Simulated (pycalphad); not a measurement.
Source of the numbers: pycalphad with the COST 507 light-alloy database (1999); pressure 1 atm. The data set is of 1999 and partly superseded.

Task: How does the equilibrium phase assembly of Sn-0.4366Zn (wt.%) change on cooling from 650 K to 300 K?

Result: 
| T (K) | phases above | phases below |
|---|---|---|
| 502.9 | LIQUID | BCT_A5 + LIQUID |
| 471.7 | BCT_A5 + LIQUID | BCT_A5 + HCP_ZN |
Changes were sought between steps of 10 K, so a narrower field can be missed.

HCP_ZN is hcp (Zn); BCT_A5 is bct (Sn).
